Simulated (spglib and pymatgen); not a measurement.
Space group R-3m, hexagonal axes (No. 166); a = b = 5.551 Å, c = 26.408 Å, α = β = 90.00°, γ = 120.00°

```csv
atom,site,symmetry,x,y,z
Gd,6c,3m,0.0000,0.0000,0.1427
Gd,3a,-3m,0.0000,0.0000,0.0000
Al,18h,.m,0.5035,0.0070,0.0829
Al,3b,-3m,0.0000,0.0000,0.5000
Ag,6c,3m,0.0000,0.0000,0.3357
```

### Question
Describe the stacking of atomic layers parallel to (012) and the surface mesh of an ideal cut.

### Answer
Surface mesh 5.551 Å × 9.368 Å, angle 90.0°, area 52.00 Å². The stacking repeats (up to a lateral shift) every 4.517 Å. Layers (atoms within 0.1 Å grouped), per mesh:

```tsv
layer	height (Å)	atoms	gap to next (Å)
1	0.01	Al2 Ag	0.22
2	0.24	Gd	0.51
3	0.74	Al	0.78
4	1.53	Gd Al	0.78
5	2.31	Al	0.51
6	2.81	Gd	0.22
7	3.04	Ag Al2	1.49
```

Coordinates from mp-637182 of the Materials Project (computed, not measured). Worked out with spglib and pymatgen to 0.01 Å.
